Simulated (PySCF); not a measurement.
Gas-phase reaction: 2 CF2 + C6H6 + 6 H ⇌ 4 CH2CHF

Computed with PySCF and rigid-rotor harmonic-oscillator thermochemistry at 1 bar. † marks an energy on the PBE0/def2-TZVP geometry and frequencies; other levels use their own. MP2 freezes the core. 6-31G* has spherical d functions here. Open shells (unrestricted): H (multiplicity 2); the rest are closed-shell singlets. B3LYP is the form with VWN-RPA correlation. MP2 isn't extrapolated to the basis-set limit; its ΔH°(298 K) is -1401.4 kJ in def2-SVP and -1471.2 kJ in def2-TZVPP. The harmonic model lacks anharmonicity and excited electronic states, which grow with temperature; levels with a mode under 35 cm⁻¹ are left out.

| level | ΔE electronic, kJ | ΔH°(298 K), kJ | ΔS°(298 K), J/K | ΔG°(1600 K), kJ |
|---|---|---|---|---|
| B3LYP/def2-TZVP† | -1730 | -1594 | -429 | -817 |
| BLYP/def2-TZVP† | -1704 | -1568 | -429 | -791 |
| HF/6-31G* | -1352 | -1202 | -430 | -417 |
| MP2/def2-SVP† | -1537 | -1401 | -429 | -624 |
| PBE/def2-TZVP† | -1653 | -1518 | -429 | -740 |
| LDA/def2-TZVP† | -1800 | -1664 | -429 | -887 |
| ωB97X-V/def2-TZVP† | -1679 | -1543 | -429 | -766 |
ΔH° is lowest at LDA/def2-TZVP† and highest at HF/6-31G*. No reference value is set beside these.
